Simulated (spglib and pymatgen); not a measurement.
## CsV3(TeO6)2: one structure

Space group P6₃ (No. 173); a = 7.2752 Å, b = 7.2752 Å, c = 11.8696 Å, α = 90.00°, β = 90.00°, γ = 120.00°

```csv
atom,site,symmetry,x,y,z
Cs,2b,3..,0.3333,0.6667,0.0143
V,6c,1,0.2042,0.3340,0.3352
Te,2b,3..,0.6667,0.3333,0.0745
Te,2a,3..,0.0000,0.0000,0.1017
O,6c,1,0.4004,0.2122,0.0001
O,6c,1,0.2473,0.1295,0.3671
O,6c,1,0.1209,0.2643,0.1819
O,6c,1,0.0850,0.5453,0.3145
```

**Question.** Which reflections appear in the electron diffraction pattern down [001]?

**Answer.** one of each Friedel pair, out to 0.42 1/Å (kinematic intensities, thin crystal, no double diffraction; above 0.5 % of the strongest):

```csv
hkl,g (1/Å),d (Å),I (%)
100,0.159,6.300,3.3
1 -1 0,0.159,6.300,3.3
010,0.159,6.300,3.3
2 -1 0,0.275,3.638,39
110,0.275,3.638,39
1 -2 0,0.275,3.638,39
200,0.317,3.150,10
2 -2 0,0.317,3.150,10
020,0.317,3.150,10
3 -1 0,0.420,2.381,0.6
3 -2 0,0.420,2.381,0.5
210,0.420,2.381,0.5
2 -3 0,0.420,2.381,0.6
120,0.420,2.381,0.6
1 -3 0,0.420,2.381,0.5
```

Structure: Materials Project mp-18398, relaxed with DFT. (spglib and pymatgen; tolerance 0.01 Å.)
